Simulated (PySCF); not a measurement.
Gas-phase reaction: H2Se + 2 C3H4 (allene) = Se(CH3)2 + 2 C2H2 (acetylene)

Method: PySCF energies (xtb for GFN2) plus ideal-gas RRHO corrections (1 bar). † marks an energy on the PBE0/def2-TZVP geometry and frequencies; other levels use their own. MP2 and CCSD(T) freeze the core. 6-31G* has spherical d functions here. All species are closed-shell singlets. Se: all electrons, no relativistic terms. MP2 isn't extrapolated to the basis-set limit; its ΔH°(298 K) is 51.1 kJ in def2-SVP and 23.0 kJ in def2-TZVPP. CCSD(T) isn't extrapolated to the basis-set limit; its ΔH°(298 K) is 84.4 kJ in def2-SVP and 52.0 kJ in def2-TZVPP. The harmonic model lacks anharmonicity and excited electronic states, which grow with temperature; levels with a mode under 35 cm⁻¹ are left out. Internal rotation in Se(CH3)2 is treated as a harmonic vibration of one conformer, which makes the entropy rough.

```
level               ΔE electronic, kJ  ΔH°(298 K), kJ  ΔS°(298 K), J/K  ΔG°(1800 K), kJ
------------------  -----------------  --------------  ---------------  ---------------
CCSD(T)/def2-SVP†                  72              84               -4               74
GFN2-xTB                           46              62               -2               50
HF/6-31G*                          54              69               -7               67
MP2/def2-TZVPP†                    10              23               -4               13
PBE0/def2-QZVP†                    82              95               -4               85
PBE0/def2-SVP†                    104             117               -4              107
PBE0/def2-TZVP                     85              97               -4               87
ωB97X-V/def2-TZVP†                 60              73               -4               62
```
ΔH° is lowest at MP2/def2-TZVPP† and highest at PBE0/def2-SVP†. No reference value is set beside these.
